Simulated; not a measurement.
Dissociation curve of NaH, singlet.

Levels: RKS-PBE = restricted PBE/aug-cc-pVQZ; FCI = full CI/aug-cc-pVQZ, frozen core.

Energies relative to the lowest point of each curve near equilibrium, in kJ/mol:

```
R / Å  RKS-PBE
-----  -------
1.41      94.9
1.64      19.5
1.82       1.3
1.89       0.0
1.98       1.5
2.22      16.9
2.37      31.2
2.53      48.0
3.45     138.3
4.63     204.5
5.15     220.1
7.53     247.4
```

Question: Estimate the FCI values at these points.

Answer: 1.41: 109.0; 1.64: 25.0; 1.82: 2.7; 1.89: 0.3; 1.98: 0.6; 2.22: 14.1; 2.37: 27.7; 2.53: 44.2; 3.45: 133.3; 4.63: 181.2; 5.15: 185.6; 7.53: 188.1 (kJ/mol).

The restricted form behind RKS-PBE keeps the bonding electrons paired and can't separate into open-shell fragments.
